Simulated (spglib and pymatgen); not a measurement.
# BaSr4: one structure

Input:

```
CELL_PARAMETERS angstrom
      2.15065     1.24168    17.63273
     -2.15065     1.24168    17.63273
      0.00000    -2.48336    17.63273
ATOMIC_POSITIONS crystal
  Ba 0.00000 0.00000 0.00000
  Sr 0.59903 0.59903 0.59903
  Sr 0.40097 0.40097 0.40097
  Sr 0.19990 0.19990 0.19990
  Sr 0.80010 0.80010 0.80010
```

Q: Find the space group, the conventional cell and the occupied Wyckoff positions.

A: Trigonal, point group -3m, Pearson symbol hR5; the primitive cell holds 5 atoms. Sites, in one of the equivalent choices of origin:

Space group R-3m, hexagonal axes (No. 166); a = 4.3013 Å, b = 4.3013 Å, c = 52.8982 Å, α = 90.00°, β = 90.00°, γ = 120.00°

| atom | site | symmetry | x | y | z |
|---|---|---|---|---|---|
| Ba | 3a | -3m | 0.0000 | 0.0000 | 0.0000 |
| Sr | 6c | 3m | 0.0000 | 0.0000 | 0.4010 |
| Sr | 6c | 3m | 0.0000 | 0.0000 | 0.1999 |

The structure is the DFT-relaxed one (GGA, GGA+U or r2SCAN) of Materials Project entry mp-1227650. (spglib and pymatgen; tolerance 0.01 Å.)
